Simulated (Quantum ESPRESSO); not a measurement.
# E(M) of EuIn

How stiff is the total moment of EuIn, and does E(M) have further minima?

Main program and level: Quantum ESPRESSO 7.5; PBE; plane waves with SSSP 1.3 efficiency PBE potentials, no spin-orbit coupling.

## (1) The structure

The structure is tetragonal, space group P4/mmm (No. 123). Conventional cell: a = 3.795 Å, b = 3.795 Å, c = 4.301 Å, α = 90.00°, β = 90.00°, γ = 90.00°. Eu has 8 In at 3.44 Å and 4 Eu at 3.79 Å nearest. In has 8 Eu at 3.44 Å nearest. Farther neighbours are not listed.

The cell comes from Materials Project 2023-11-01, a database of computed structures, and need not be the stable phase.

## (2) The free run

pw.in reads:

```
&CONTROL
  calculation = 'scf'
  prefix = 'pwscf'
  outdir = './tmp'
  pseudo_dir = './pseudo'
  disk_io = 'nowf'
/
&SYSTEM
  ibrav = 0
  nat = 2
  ntyp = 2
  ecutwfc = 50
  ecutrho = 400
  nbnd = 25
  occupations = 'smearing'
  smearing = 'fd'
  degauss = 0.00734986
  nspin = 2
  starting_magnetization(1) = 0.4118
  starting_magnetization(2) = 0
/
&ELECTRONS
  conv_thr = 4d-09
  electron_maxstep = 150
  mixing_beta = 0.3
/
ATOMIC_SPECIES
Eu    151.9640 Eu.paw.z_17.atompaw.wentzcovitch.v1.2.upf
In    114.8180 In.pbe-dn-rrkjus_psl.0.2.2.UPF
CELL_PARAMETERS bohr
   7.1706867224    0.0000000000    0.0000000000
   0.0000000000    7.1706867224    0.0000000000
   0.0000000000    0.0000000000    8.1272245127
ATOMIC_POSITIONS crystal
Eu      0.0000000000    0.0000000000    0.0000000000
In      0.5000000000    0.5000000000    0.5000000000
K_POINTS automatic
8 8 8 0 0 0
```

Command:

```
> OMP_NUM_THREADS=1 mpirun -n 2 pw.x -nk 2 -in pw.in > pw.out
```

The log of the run:

```text
Program PWSCF v.7.5 starts

     file Eu.paw.z_17.atompaw.wentzcovitch.v1.2.upf: wavefunction(s)  6S 0P 5D 0D 4F 0F renormalized
     file In.pbe-dn-rrkjus_psl.0.2.2.UPF: wavefunction(s)  5S renormalized
     Message from routine setup:
     using ibrav=0 with symmetry is DISCOURAGED, use correct ibrav instead

     K-points division:     npool     =       2
     Subspace diagonalization in iterative solution of the eigenvalue problem:

     G-vector sticks info
     --------------------
     sticks:   dense  smooth     PW     G-vecs:    dense   smooth      PW
     Sum        1633     821    241                56411    19961    3349

     Using Slab Decomposition

     bravais-lattice index     =            0
     lattice parameter (alat)  =       7.1707  a.u.
     unit-cell volume          =     417.8917 (a.u.)^3
     number of atoms/cell      =            2
     number of atomic types    =            2
     number of electrons       =        30.00
     number of Kohn-Sham states=           25
     kinetic-energy cutoff     =      50.0000  Ry
     charge density cutoff     =     400.0000  Ry
     scf convergence threshold =      4.0E-09
     mixing beta               =       0.3000
     number of iterations used =            8  plain     mixing
     Exchange-correlation= PBE
                           (   1   4   3   4   0   0   0)

     celldm(1)=   7.170687  celldm(2)=   0.000000  celldm(3)=   0.000000
     celldm(4)=   0.000000  celldm(5)=   0.000000  celldm(6)=   0.000000

     crystal axes: (cart. coord. in units of alat)
               a(1) = (   1.000000   0.000000   0.000000 )
               a(2) = (   0.000000   1.000000   0.000000 )
               a(3) = (   0.000000   0.000000   1.133396 )

     reciprocal axes: (cart. coord. in units 2 pi/alat)
               b(1) = (  1.000000  0.000000  0.000000 )
               b(2) = (  0.000000  1.000000  0.000000 )
               b(3) = (  0.000000  0.000000  0.882304 )

     PseudoPot. # 1 for Eu read from file:
     Eu.paw.z_17.atompaw.wentzcovitch.v1.2.upf
     Pseudo is Projector augmented-wave + core cor, Zval = 17.0
     Generated using ATOMPAW code
     Shape of augmentation charge: BESSEL
     Using radial grid of 1109 points,  8 beta functions with:
                l(1) =   0
                l(2) =   0
                l(3) =   1
                l(4) =   1
                l(5) =   2
                l(6) =   2
                l(7) =   3
                l(8) =   3
     Q(r) pseudized with 0 coefficients

     PseudoPot. # 2 for In read from file:
     In.pbe-dn-rrkjus_psl.0.2.2.UPF
     Pseudo is Ultrasoft + core correction, Zval = 13.0
     Generated using "atomic" code by A. Dal Corso  v.5.0.99 svn rev. 10869
     Using radial grid of 1241 points,  6 beta functions with:
                l(1) =   0
                l(2) =   0
                l(3) =   1
                l(4) =   1
                l(5) =   2
                l(6) =   2
     Q(r) pseudized with 0 coefficients

     atomic species   valence    mass     pseudopotential
     Eu               17.00   151.96400     Eu( 1.00)
     In               13.00   114.81800     In( 1.00)

     Starting magnetic structure
     atomic species   magnetization
     Eu              0.412
     In              0.000

     16 Sym. Ops., with inversion, found

   Cartesian axes

     site n.     atom                  positions (alat units)
         1        Eu     tau(   1) = (   0.0000000   0.0000000   0.0000000  )
         2        In     tau(   2) = (   0.5000000   0.5000000   0.5666978  )

     number of k points=    75  Fermi-Dirac smearing, width (Ry)=  0.0073
                       cart. coord. in units 2pi/alat
        k(    1) = (   0.0000000   0.0000000   0.0000000), wk =   0.0019531
        k(    2) = (   0.0000000   0.0000000   0.1102881), wk =   0.0039062
        k(    3) = (   0.0000000   0.0000000   0.2205761), wk =   0.0039062
        k(    4) = (   0.0000000   0.0000000   0.3308642), wk =   0.0039062
        k(    5) = (   0.0000000   0.0000000  -0.4411522), wk =   0.0019531
        [... 70 further k-points ...]

     Dense  grid:    56411 G-vectors     FFT dimensions: (  45,  45,  54)

     Smooth grid:    19961 G-vectors     FFT dimensions: (  36,  36,  40)

     Generating pointlists ...
     new r_m :   0.3738 (alat units)  2.6804 (a.u.) for type    1
     new r_m :   0.3738 (alat units)  2.6804 (a.u.) for type    2

     Initial potential from superposition of free atoms

     starting charge      29.9916, renormalised to      30.0000
     Starting wfcs are   41 randomized atomic wfcs
     Checking if some PAW data can be deallocated...

     Self-consistent Calculation

     iteration #  1     ecut=    50.00 Ry     beta= 0.30
     Davidson diagonalization with overlap
     ethr =  1.00E-02,  avg # of iterations =  2.6

     total energy              =    -785.83307511 Ry
     estimated scf accuracy    <       2.46000397 Ry

     total magnetization       =     6.25 Bohr mag/cell
     absolute magnetization    =     6.25 Bohr mag/cell

     iteration #  2     ecut=    50.00 Ry     beta= 0.30
     Davidson diagonalization with overlap
     ethr =  8.20E-03,  avg # of iterations =  4.1

     total energy              =    -785.77637405 Ry
     estimated scf accuracy    <      24.23441729 Ry

     total magnetization       =     1.16 Bohr mag/cell
     absolute magnetization    =     1.32 Bohr mag/cell

     iteration #  3     ecut=    50.00 Ry     beta= 0.30
     Davidson diagonalization with overlap
     ethr =  8.20E-03,  avg # of iterations =  2.4

     total energy              =    -787.33161716 Ry
     estimated scf accuracy    <       0.16322995 Ry

     total magnetization       =     7.47 Bohr mag/cell
     absolute magnetization    =     7.47 Bohr mag/cell

     [... further iterations left out ...]

     iteration # 15     ecut=    50.00 Ry     beta= 0.30
     Davidson diagonalization with overlap
     ethr =  2.10E-08,  avg # of iterations =  1.8

     total energy              =    -787.45672178 Ry
     estimated scf accuracy    <       0.00000278 Ry

     total magnetization       =     7.03 Bohr mag/cell
     absolute magnetization    =     7.04 Bohr mag/cell

     iteration # 16     ecut=    50.00 Ry     beta= 0.30
     Davidson diagonalization with overlap
     ethr =  9.27E-09,  avg # of iterations =  1.4

     total energy              =    -787.45672189 Ry
     estimated scf accuracy    <       0.00000042 Ry

     total magnetization       =     7.03 Bohr mag/cell
     absolute magnetization    =     7.04 Bohr mag/cell

     iteration # 17     ecut=    50.00 Ry     beta= 0.30
     Davidson diagonalization with overlap
     ethr =  1.38E-09,  avg # of iterations =  3.1

     total energy              =    -787.45672200 Ry
     estimated scf accuracy    <       0.00000002 Ry

     total magnetization       =     7.03 Bohr mag/cell
     absolute magnetization    =     7.04 Bohr mag/cell

     iteration # 18     ecut=    50.00 Ry     beta= 0.30
     Davidson diagonalization with overlap
     ethr =  7.49E-11,  avg # of iterations =  5.6

     Magnetic moment per site  (integrated on atomic sphere of radius R)
     atom   1 (R=0.374)  charge= 15.2675  magn=  6.7917
     atom   2 (R=0.374)  charge= 12.0724  magn=  0.0243

     End of self-consistent calculation

     Number of k-points >= 100: set verbosity='high' to print the bands.

     the Fermi energy is    10.4791 ev

!    total energy              =    -787.45672203 Ry
     estimated scf accuracy    <          3.8E-09 Ry
     smearing contrib. (-TS)   =      -0.00821304 Ry
     internal energy E=F+TS    =    -787.44850899 Ry

     The total energy is F=E-TS. E is the sum of the following terms:
     one-electron contribution =    -129.34067352 Ry
     hartree contribution      =      88.84435029 Ry
     xc contribution           =     -68.88134510 Ry
     ewald contribution        =    -221.16356054 Ry
     one-center paw contrib.   =    -456.90728013 Ry

     total magnetization       =     7.03 Bohr mag/cell
     absolute magnetization    =     7.04 Bohr mag/cell

     convergence has been achieved in  18 iterations

=------------------------------------------------------------------------------=
   JOB DONE.
=------------------------------------------------------------------------------=
```

Run time: 4.8 min. Hardware: 2 MPI ranks of Arm Neoverse N1, shared host; peak memory 0.79 GiB.

Spin moment in the atom's sphere by atom:

| atom | spin moment in the atom's sphere (μB) |
| --- | --- |
| Eu1 | 6.79 |
| In2 | 0.02 |

Numbers from this step:

```
smearing term TS       : 0.1117 eV
magnetization          : 7.033 μB
absolute magnetization : 7.042 μB
final state            : ferromagnetic
```

## (3) Moment fixed at 0 μB

The two spin channels are filled to separate Fermi energies, so that the total moment meets the target. Half of the up one less the down one is the slope dE/dM.

Changes to pw.in since step 2:

```diff
@@ -13,3 +13,3 @@
   ecutrho = 400
-  nbnd = 25
+  nbnd = 27
   occupations = 'smearing'
@@ -18,4 +18,5 @@
   nspin = 2
-  starting_magnetization(1) = 0.4118
+  starting_magnetization(1) = 0.0206
   starting_magnetization(2) = 0
+  tot_magnetization = 0
 /
```

The log of the run:

```text
     [... lines left out ...]
Program PWSCF v.7.5 starts
     [... lines left out ...]
     number of atoms/cell      =            2
     [... lines left out ...]
     number of electrons       =        30.00 (up:  15.00, down:  15.00)
     number of Kohn-Sham states=           27
     kinetic-energy cutoff     =      50.0000  Ry
     charge density cutoff     =     400.0000  Ry
     scf convergence threshold =      4.0E-09
     [... lines left out ...]
     16 Sym. Ops., with inversion, found
     [... lines left out ...]
     number of k points=    75  Fermi-Dirac smearing, width (Ry)=  0.0073
     [... lines left out ...]
     iteration # 74     ecut=    50.00 Ry     beta= 0.30
     [... lines left out ...]
[key lines of the parts left out:]
total energy              =    -786.99161656 Ry
total magnetization       =     0.00 Bohr mag/cell
```

Elapsed: 19 min, on 2 MPI ranks; peak memory 0.8 GiB.

Residual by cycle:

cycle, log10 residual and a bar from the least value:
```
        1        1.9 ##############################
        8        1.4 ############################
       14       -0.5 ###################
       21       -0.8 ##################
       27       -2.0 ############
       34       -3.2 #######
       40       -3.1 #######
       47       -3.1 #######
       53       -3.0 ########
       60       -3.9 ####
       66       -4.7 
       73       -4.7
```

The run was cut off at its time limit.

After 73 cycles the residual stands at 1.8e-5.

## (4) Moment fixed at 1.582 μB

Changes to pw.in since step 3:

```diff
@@ -13,3 +13,3 @@
   ecutrho = 400
-  nbnd = 27
+  nbnd = 28
   occupations = 'smearing'
@@ -18,5 +18,5 @@
   nspin = 2
-  starting_magnetization(1) = 0.0206
+  starting_magnetization(1) = 0.0931
   starting_magnetization(2) = 0
-  tot_magnetization = 0
+  tot_magnetization = 1.582
 /
```

The log of the run:

```text
     [... lines left out ...]
Program PWSCF v.7.5 starts
     [... lines left out ...]
     number of atoms/cell      =            2
     [... lines left out ...]
     number of electrons       =        30.00 (up:  15.79, down:  14.21)
     number of Kohn-Sham states=           28
     kinetic-energy cutoff     =      50.0000  Ry
     charge density cutoff     =     400.0000  Ry
     scf convergence threshold =      4.0E-09
     [... lines left out ...]
     16 Sym. Ops., with inversion, found
     [... lines left out ...]
     number of k points=    75  Fermi-Dirac smearing, width (Ry)=  0.0073
     [... lines left out ...]
     iteration # 64     ecut=    50.00 Ry     beta= 0.30
     [... lines left out ...]
[key lines of the parts left out:]
total energy              =    -787.12583461 Ry
total magnetization       =     1.58 Bohr mag/cell
```

Run time: 18 min. Hardware: 2 MPI ranks; peak memory 0.81 GiB.

Residual by cycle:

cycle, log10 residual and a bar from the least value:
```
        1        1.9 #############################
        7        2.3 ##############################
       12        1.0 #########################
       18        0.7 ########################
       24       -0.7 ###################
       29       -1.2 #################
       35       -1.6 ################
       40       -2.3 #############
       46       -2.0 ###############
       52       -1.7 ################
       57       -3.6 #########
       63       -6.0
```

The run was cut off at its time limit.

After 63 cycles the residual stands at 9.5e-7.

## (5) Moment fixed at 3.165 μB

Changes to pw.in since step 4:

```diff
@@ -18,5 +18,5 @@
   nspin = 2
-  starting_magnetization(1) = 0.0931
+  starting_magnetization(1) = 0.1862
   starting_magnetization(2) = 0
-  tot_magnetization = 1.582
+  tot_magnetization = 3.165
 /
```

The log of the run:

```text
     [... lines left out ...]
Program PWSCF v.7.5 starts
     [... lines left out ...]
     number of atoms/cell      =            2
     [... lines left out ...]
     number of electrons       =        30.00 (up:  16.58, down:  13.42)
     number of Kohn-Sham states=           28
     kinetic-energy cutoff     =      50.0000  Ry
     charge density cutoff     =     400.0000  Ry
     scf convergence threshold =      4.0E-09
     [... lines left out ...]
     16 Sym. Ops., with inversion, found
     [... lines left out ...]
     number of k points=    75  Fermi-Dirac smearing, width (Ry)=  0.0073
     [... lines left out ...]
     iteration # 34     ecut=    50.00 Ry     beta= 0.30
     [... lines left out ...]
     Magnetic moment per site  (integrated on atomic sphere of radius R)
     atom   1 (R=0.374)  charge= 15.2684  magn=  5.3715
     atom   2 (R=0.374)  charge= 12.0417  magn= -0.7823
     [... lines left out ...]
     the spin up/dw Fermi energies are     9.1162   11.9814 ev
!    total energy              =    -787.23525412 Ry
     estimated scf accuracy    <          2.0E-09 Ry
     smearing contrib. (-TS)   =      -0.01785830 Ry
     [... lines left out ...]
     total magnetization       =     3.16 Bohr mag/cell
     absolute magnetization    =     8.36 Bohr mag/cell
     convergence has been achieved in  34 iterations
```

Elapsed: 9.4 min, on 2 MPI ranks; peak memory 0.81 GiB.

Numbers from this step:

| Quantity | Value |
| --- | --- |
| magnetization | 3.165 μB |
| absolute magnetization | 8.361 μB |
| half the difference of the two Fermi energies | -1433 meV |
| largest moment | 5.371 μB |

## (6) All moments

The runs not shown differ in the target, the start and the number of states alone. The point at 7.03 μB is the free run, entered with slope zero.

The energy over the lowest by total spin moment:

| total spin moment (μB a cell) | energy over the lowest (meV a cell) |
| --- | --- |
| 3.17 | 3013 |
| 4.75 | 1160 |
| 6.33 | 101 |
| 7.03 | 0 |
| 7.91 | 173 |
| 9.49 | 1363 |

dE/dM against total spin moment:

| total spin moment (μB a cell) | dE/dM (meV/μB) |
| --- | --- |
| 3.17 | -1433 |
| 4.75 | -942 |
| 6.33 | -310 |
| 7.03 | 0 |
| 7.91 | 415 |
| 9.49 | 1062 |

Largest site moment against total spin moment:

| total spin moment (μB a cell) | largest site moment (μB) |
| --- | --- |
| 3.17 | 5.37 |
| 4.75 | 6.02 |
| 6.33 | 6.59 |
| 7.03 | 6.79 |
| 7.91 | 7.04 |
| 9.49 | 7.45 |

## (7) Results

| Property | Result |
| --- | --- |
| moment of the free run | 7.03 μB a cell |
| ΔE/ΔM² from the lowest point to 7.91 and to 6.33 μB | 223 and 205 meV/μB² |

**Reading.** The points show one minimum alone. No converged point was had at 0 and 1.582 μB. The cell holds one seeded atom, so opposed orders, which may lie lower, cannot form in it. The 4f shell is half filled, so the spin-only picture is fair. Without a U the 4f states are treated as itinerant, which they seldom are. Energies are free energies at an electronic temperature of 1160 K, which lowers moments and differences where the moments are itinerant.

[Logs and program files are shortened in this print: banners, set-up blocks, solver, clock and traceback lines can be left out without a mark of their own.]

[Logs are printed without paths, hosts, clocks, repeated set-up lines and the standing remarks that a program may print on its own settings, such as how far it seeks lower states.]

[Hosts, paths, dates, database ids (printed as entryN), source tags and the programs' standing remarks are cut or masked in the printed files.]

[Where a cell is said to come from a database of computed structures, the database is the Materials Project.]
